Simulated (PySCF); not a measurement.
CH7FN2Si2, SMILES N[Si@H]1NC[Si@H]1F. Atoms are numbered in the order given.

```xyz
13

N      1.7442    -1.7580    -0.2137
Si     0.1754    -1.1128    -0.5173
N     -0.8563    -0.9792     0.8862
C     -1.3148     0.4027     1.1145
Si    -0.4177     1.1605    -0.4014
F      0.7372     2.2452     0.0289
H      2.2086    -2.3658    -0.8796
H      2.3947    -1.3292     0.4362
H     -0.3171    -1.9484    -1.6565
H     -1.1707    -1.7027     1.5280
H     -0.9709     0.8269     2.0775
H     -2.4153     0.5153     1.0750
H     -1.2982     1.8743    -1.3731
```
Charge 0, spin multiplicity 1.

Geometry optimised at B3LYP-D3(BJ)/def2-SVP. The structure was generated by enumeration; whether it is a known compound was not checked. The values are those of a single conformer.

The numbers are results of PBE/def2-TZVP run with PySCF, not measurements.

ESP charges are fitted to the potential on shells at 1.4 to 2.0 van der Waals radii. Atomic charges (e):

```csv
atom,meta-Löwdin,ESP fit
N1,-0.71,-0.90
Si2,0.65,0.37
N3,-0.55,-0.40
C4,-0.35,-0.17
Si5,0.73,0.26
F6,-0.48,-0.22
H7,0.24,0.37
H8,0.24,0.38
H9,-0.12,-0.08
H10,0.22,0.27
H11,0.11,0.10
H12,0.11,0.07
H13,-0.09,-0.05
```

**Question.** Give the Mayer and Wiberg (Löwdin basis) orders of the bonds. (Estimate from the structure and the level; the computed values follow.)

**Answer.** 
```
bond     Mayer  Wiberg
-------  -----  ------
N1–Si2    1.18    1.59
Si2–N3    1.19    1.40
N3–C4     0.99    1.35
Si2–Si5   0.89    0.97
C4–Si5    0.93    1.09
Si5–F6    1.09    1.69
N1–H7     0.91    0.95
N1–H8     0.91    0.96
Si2–H9    0.90    0.90
N3–H10    0.90    0.91
C4–H11    0.93    0.88
C4–H12    0.93    0.88
Si5–H13   0.89    0.92
```
